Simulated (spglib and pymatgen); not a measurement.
# EuCuSn2: a form to analyse

Space group Cmcm (No. 63); a = 4.517 Å, b = 19.220 Å, c = 4.510 Å, α = 90.00°, β = 90.00°, γ = 90.00°

```json
[
 {"atom": "Eu", "site": "4c", "symmetry": "m2m", "x": "0.0000", "y": "0.6079", "z": "0.2500"},
 {"atom": "Cu", "site": "4c", "symmetry": "m2m", "x": "0.0000", "y": "0.1749", "z": "0.7500"},
 {"atom": "Sn", "site": "4c", "symmetry": "m2m", "x": "0.0000", "y": "0.2493", "z": "0.2500"},
 {"atom": "Sn", "site": "4c", "symmetry": "m2m", "x": "0.0000", "y": "0.0433", "z": "0.7500"}
]
```

Problem. Which lines does a powder of this crystal give with Cu Kα radiation (λ = 1.54184 Å)?

Solution. Simulated powder pattern, Cu Kα, λ = 1.54184 Å (kinematic, ideal powder, no thermal factors, no anomalous dispersion; the 30 strongest lines at most, above 1 %, up to 2θ = 90°):

```
2θ (°)  d (Å)  I/Imax (%)       hkl
------  -----  ----------  --------
24.11   3.691         5.5     (130)
27.85   3.203         7.1     (060)
28.35   3.148         5.9     (111)
30.54   2.927          24     (150)
31.31   2.857         100     (131)
34.34   2.612          24     (061)
36.60   2.455         4.8     (151)
39.92   2.258          25     (200)
39.98   2.255          25     (002)
42.64   2.120          13     (081)
43.48   2.081         7.8     (171)
47.07   1.931          13     (190)
49.38   1.846         3.0     (260)
49.43   1.844         2.9     (062)
51.13   1.786          11     (152)
53.65   1.708          13     (261)
57.78   1.596          16     (202)
59.83   1.546         9.3     (281)
60.40   1.533         8.3  (1 11 1)
63.43   1.467          10     (192)
67.16   1.394          11     (331)
67.24   1.392          11     (133)
68.32   1.373         4.3  (0 14 0)
69.01   1.361         3.0     (063)
82.17   1.173         5.1  (2 14 0)
82.21   1.173         5.1  (0 14 2)
82.81   1.166         3.7     (263)
87.99   1.110         3.2     (283)
88.41   1.106         3.0  (3 11 1)
88.48   1.105         3.0  (1 11 3)
```

The structure is the DFT-relaxed one (GGA, GGA+U or r2SCAN) of Materials Project entry mp-13045. Analysis: spglib and pymatgen, 0.01 Å.
